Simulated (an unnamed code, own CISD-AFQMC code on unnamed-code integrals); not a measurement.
H2B, SMILES `[BH2-]` (near-degenerate singlet) (charge -1, multiplicity 1). This singlet lies within 0.05 eV of the relaxed triplet at the level composite: frozen-core CCSD(T) with HF/aug-cc-pV5Z and the correlation energy extrapolated as X^-3 from aug-cc-pVQZ and aug-cc-pV5Z, plus phaseless AFQMC minus CCSD(T) in aug-cc-pVTZ // PBE0-D3(BJ)/def2-TZVPD (unnamed code).

Cartesian coordinates (Å):
```xyz
3

B     -0.0020     0.5234     0.0000
H     -0.9681    -0.2655     0.0000
H      0.9702    -0.2579     0.0000
```
Charge -1, spin multiplicity 1.

Frozen-core correlation energies in aug-cc-pVDZ at a geometry from PBE0-D3(BJ)/def2-TZVPD, on an HF energy of -25.71451 Ha (<S^2> = 0.00, restricted and unstable towards unrestricted orbitals). Wave-function levels are from the unnamed code, the walk from an own CISD-AFQMC code on the unnamed code integrals (time step 0.005/Ha, trial state from CCSD amplitudes, largest double 0.09).

```csv
level,correlation energy (mHa)
MP2,-104.7
CCSD,-130.7
CCSD(T),-134.7
CCSDTQ,-135.8
```

### Question
What correlation energy does phaseless AFQMC give, and where does it lie among these levels?

### Answer
-135.4 ± 0.2 mHa (one standard error). AFQMC minus each level: MP2 -30.7 mHa, CCSD -4.7 mHa, CCSD(T) -0.7 mHa, CCSDTQ +0.4 mHa.
